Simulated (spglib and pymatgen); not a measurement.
## Yb$_{2}$Tl in Pnma

Space group Pnma (No. 62); a = 7.2183 Å, b = 5.3292 Å, c = 9.8610 Å, α = 90.00°, β = 90.00°, γ = 90.00°

| atom | site | symmetry | x | y | z |
|---|---|---|---|---|---|
| Yb | 4c | .m. | 0.1686 | 0.2500 | 0.0671 |
| Yb | 4c | .m. | 0.0316 | 0.2500 | 0.6987 |
| Tl | 4c | .m. | 0.2278 | 0.2500 | 0.3879 |

In the conventional cell, repeated periodically, the Yb atom at (0.1686, 0.2500, 0.0671) of the first cell is replaced by Sc; no atom relaxes.

Problem. Give the symmetry of the changed crystal and its independent sites.

Solution. Monoclinic, point group m (order 2, from 8), Pearson symbol mP12. Geometry alone; nothing is said of energy. Sites in one of the equivalent settings:

Space group Pm (No. 6); a = 7.218 Å, b = 5.329 Å, c = 9.861 Å, α = 90.00°, β = 90.00°, γ = 90.00°

| atom | site | symmetry | x | y | z |
|---|---|---|---|---|---|
| Yb | 1a | m | 0.6686 | 0.0000 | 0.4329 |
| Yb | 1b | m | 0.3314 | 0.5000 | 0.5671 |
| Yb | 1b | m | 0.8314 | 0.5000 | 0.9329 |
| Sc | 1a | m | 0.1686 | 0.0000 | 0.0671 |
| Yb | 1b | m | 0.9684 | 0.5000 | 0.3013 |
| Yb | 1a | m | 0.0316 | 0.0000 | 0.6987 |
| Yb | 1a | m | 0.5316 | 0.0000 | 0.8013 |
| Yb | 1b | m | 0.4684 | 0.5000 | 0.1987 |
| Tl | 1a | m | 0.2278 | 0.0000 | 0.3879 |
| Tl | 1b | m | 0.7722 | 0.5000 | 0.6121 |
| Tl | 1b | m | 0.2722 | 0.5000 | 0.8879 |
| Tl | 1a | m | 0.7278 | 0.0000 | 0.1121 |

The structure is the DFT-relaxed one (GGA, GGA+U or r2SCAN) of Materials Project entry mp-569605. Worked out with spglib and pymatgen to 0.01 Å.
